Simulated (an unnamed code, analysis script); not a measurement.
# Collinear and non-collinear states of FeGe2, part 2 of 2

Do the moments of FeGe2 prefer to cant? Several patterns are started on spinors.

unnamed code; PBE, PAW set soft_1.

So far, largest spin moment in the atom's sphere (μB): step 2 (starting state) 1.32; step 4 (start: ferro) 1.35; step 5 (start: tetrahedral) 1.52; step 6 (start: collinear +-+-) 1.52.

**7. Start: 90 degrees in a plane (continued)**

Spin moment in the atom's sphere by atom:

| atom | x (μB) | y (μB) | z (μB) | size |
| --- | --- | --- | --- | --- |
| Fe1 | 0.77 | 0.77 | 0.00 | 1.09 |
| Fe2 | 0.77 | 0.77 | 0.00 | 1.09 |
| Fe3 | -0.77 | -0.77 | 0.00 | 1.09 |
| Fe4 | -0.77 | -0.77 | 0.00 | 1.09 |
| Ge5 | 0.00 | 0.00 | 0.00 | 0.00 |
| Ge6 | 0.00 | 0.00 | 0.00 | 0.00 |
| Ge7 | 0.00 | 0.00 | 0.00 | 0.00 |
| Ge8 | 0.00 | 0.00 | 0.00 | 0.00 |
| Ge9 | 0.00 | 0.00 | 0.00 | 0.00 |
| Ge10 | 0.00 | 0.00 | 0.00 | 0.00 |
| Ge11 | 0.00 | 0.00 | 0.00 | 0.00 |
| Ge12 | 0.00 | 0.00 | 0.00 | 0.00 |

Between step 5 and this run (other starting moments and pattern 90 degrees in a plane) the value for the largest spin moment in the atom's sphere moves from 1.52 μB to 1.09 μB (-28 %).

**8. Start: collinear ++--**

The input, input.yaml:

```yaml
crystal:
  lattice:
    - [0.0, 0.0, -4.90280602]
    - [0.0, -5.9191131272, 0.0]
    - [-5.9191131272, 0.0, 0.0]
  atoms:
    - { symbol: Fe, position: [0.75, 0.5, 0.5], spin: 1.35, spin_axis: [0.0, 0.0, 1.0] }
    - { symbol: Fe, position: [0.25, 0.0, 0.0], spin: 1.35, spin_axis: [0.0, 0.0, 1.0] }
    - { symbol: Fe, position: [0.25, 0.5, 0.5], spin: 1.35, spin_axis: [0.0, 0.0, -1.0] }
    - { symbol: Fe, position: [0.75, 0.0, 0.0], spin: 1.35, spin_axis: [0.0, 0.0, -1.0] }
    - { symbol: Ge, position: [0.5, 0.34510739, 0.84510739] }
    - { symbol: Ge, position: [0.0, 0.84510739, 0.34510739] }
    - { symbol: Ge, position: [0.5, 0.15489261, 0.34510739] }
    - { symbol: Ge, position: [0.0, 0.65489261, 0.84510739] }
    - { symbol: Ge, position: [0.0, 0.34510739, 0.15489261] }
    - { symbol: Ge, position: [0.5, 0.84510739, 0.65489261] }
    - { symbol: Ge, position: [0.0, 0.15489261, 0.65489261] }
    - { symbol: Ge, position: [0.5, 0.65489261, 0.15489261] }
kpoints:
  mp_grid: { grid: [8, 7, 7] }
hamiltonian:
  xc: pbe
  pseudopotentials: { kind: paw, paw: { folder: soft_1 } }
scf:
  occupations: { method: fermi_dirac, width: 0.05 }
  max_iter: 120
  convergence: { dr2_threshold: 1.0e-08 }
  lower_state_search: "off"
basis:
  ecutwfc: 420.0
magnetization:
  noncollinear: true
```

The run is started by

```console
$ dft run input.yaml --threads 2 --pin off --max-ram 5632MiB --backend cpu --events-out ev --progress --plain --runs-dir out
```

Wall time 12 min (2 threads of Arm Neoverse V1, shared host); peak memory 3 GiB; 24 min of CPU time.

It ends antiferromagnetic; the largest site carries 1.09 μB.

For the largest spin moment in the atom's sphere, step 5 gave 1.52 μB; this run, with other starting moments and pattern collinear ++--, gives 1.09 μB (-28 %).

**9. Start: random 2**

Random directions favour no pattern, so the moments can find one that was not thought of.

input.yaml, the sections that differ from step 8:

```yaml
crystal:
  lattice:
    - [0.0, 0.0, -4.90280602]
    - [0.0, -5.9191131272, 0.0]
    - [-5.9191131272, 0.0, 0.0]
  atoms:
    - { symbol: Fe, position: [0.75, 0.5, 0.5], spin: 1.35, spin_axis: [-0.68427, -0.72361, -0.090351] }
    - { symbol: Fe, position: [0.25, 0.0, 0.0], spin: 1.35, spin_axis: [-0.139336, 0.70249, -0.69792] }
    - { symbol: Fe, position: [0.25, 0.5, 0.5], spin: 1.35, spin_axis: [-0.481029, -0.87641, 0.022723] }
    - { symbol: Fe, position: [0.75, 0.0, 0.0], spin: 1.35, spin_axis: [-0.740288, 0.524167, 0.420978] }
    - { symbol: Ge, position: [0.5, 0.34510739, 0.84510739] }
    - { symbol: Ge, position: [0.0, 0.84510739, 0.34510739] }
    - { symbol: Ge, position: [0.5, 0.15489261, 0.34510739] }
    - { symbol: Ge, position: [0.0, 0.65489261, 0.84510739] }
    - { symbol: Ge, position: [0.0, 0.34510739, 0.15489261] }
    - { symbol: Ge, position: [0.5, 0.84510739, 0.65489261] }
    - { symbol: Ge, position: [0.0, 0.15489261, 0.65489261] }
    - { symbol: Ge, position: [0.5, 0.65489261, 0.15489261] }
# kpoints, hamiltonian, scf, basis, magnetization: as in step 8
```

Wall time 36 min (2 threads); peak memory 3.4 GiB.

It ends antiferromagnetic; the largest site carries 1.52 μB.

**10. Side runs that gave no result**

| changed | outcome |
| --- | --- |
| scf.mixing | cut off at the time limit |

**11. Ranking**

The last two columns average e·e over the pairs of the two nearest shells of magnetic atoms: 1 is parallel, −1 opposed.

The states reached:

| start | final state | energy (meV/magnetic atom) | net moment (μB/cell) | mean moment (μB) | least moment (μB) | typed angles to the first (deg) | final angles to the first (deg) | triple product of the first three | mean cosine, nearest magnetic neighbours | second shell |
| --- | --- | --- | --- | --- | --- | --- | --- | --- | --- | --- |
| ferro | ferromagnetic | 23.66 | 4.894 | 1.353 | 1.353 | 0 0 0 | 0 0 0 | 0 | 1 | 1 |
| tetrahedral | antiferromagnetic | 0 | 0 | 1.516 | 1.516 | 109 109 109 | 180 0 180 | 0 | 1 | -1 |
| collinear +-+- | antiferromagnetic | 0 | 0 | 1.516 | 1.516 | 180 0 180 | 180 0 180 | 0 | 1 | -1 |
| 90 degrees in a plane | antiferromagnetic | 181.9 | 0 | 1.09 | 1.09 | 90 180 90 | 0 180 180 | 0 | -1 | -1 |
| collinear ++-- | antiferromagnetic | 181.9 | 0 | 1.09 | 1.09 | 0 180 180 | 0 180 180 | 0 | -1 | -1 |
| random 2 | antiferromagnetic | 0 | 0.0032 | 1.516 | 1.516 | 110 16 85 | 180 0 180 | 0 | 1 | -1 |

**12. Outcome**

```yaml
lowest_state_found: antiferromagnetic
mean_cosine_between_nearest_magnetic_neighbours_there: 1.0
net_moment_of_the_lowest_state: 0 μB a cell
mean_moment_in_the_lowest_state: 1.52 μB
```

In words: The lowest state found is antiferromagnetic, reached from the start «tetrahedral», 23.7 meV a magnetic atom under the next one (ferromagnetic). 3 of the 6 converged starts end within 0.1 meV of the lowest. 3 starts left the typed angles, so their energies belong to the state reached. Without spin–orbit coupling only the angles between moments count. Only the listed patterns were tried. The 6 spinor runs took 1.5 h of wall time, added up. Computed site moments are spin alone, inside a sphere; measured ones hold the orbital part and are lowered by fluctuations. Energies are free energies at a smearing of 0.05 eV, and with partly filled levels differences shift, at times strongly, as the smearing goes to zero. In doubt: the program's search for lower states was switched off, so a lower magnetic state than those reached may exist.

Calculation against experiment:

| quantity | measured | PBE, PAW set soft_1 |
| --- | --- | --- |
| moment (Fe) (μB) | 1.2 | 1.52 (+26.4 %) |

Measured values from arxiv:2108.06882 (2021).

How well it matches: The moment is off by +26.4 %. No cell relaxation is part of this session.

[Logs and program files are shortened in this print: banners, set-up blocks, solver, clock and traceback lines can be left out without a mark of their own.]

[Logs are printed without paths, hosts, clocks, repeated set-up lines and the standing remarks that a program may print on its own settings, such as how far it seeks lower states.]

[Hosts, paths, dates, database ids (printed as entryN), source tags and the programs' standing remarks are cut or masked in the printed files.]
